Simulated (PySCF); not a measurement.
Gas-phase reaction: BH₂Cl + Cl₂ ⇌ BCl₃ + 2 H

Method: PySCF energies plus ideal-gas RRHO corrections (1 bar). † marks an energy on the PBE0/def2-TZVP geometry and frequencies; other levels use their own. Open shells (unrestricted): H (multiplicity 2); the rest are closed-shell singlets. B3LYP is the form with VWN-RPA correlation. BH₂Cl: computed as isolated molecules; such fragments, hydroxides, amides, oligomers or adducts are transient or little studied in the gas. The harmonic model lacks anharmonicity and excited electronic states, which grow with temperature; levels with a mode under 35 cm⁻¹ are left out.

```tsv
level	ΔE electronic, kJ	ΔH°(298 K), kJ	ΔS°(298 K), J/K	ΔG°(1600 K), kJ
B3LYP/def2-TZVP†	163	131	62	-2
M06-2X/def2-TZVP†	138	106	62	-27
PBE/def2-SVP	84	54	61	-77
PBE/def2-TZVP†	127	95	62	-38
PBE0/def2-SVP†	77	45	62	-88
```
ΔH° is lowest at PBE0/def2-SVP† and highest at B3LYP/def2-TZVP†. No reference value is set beside these.
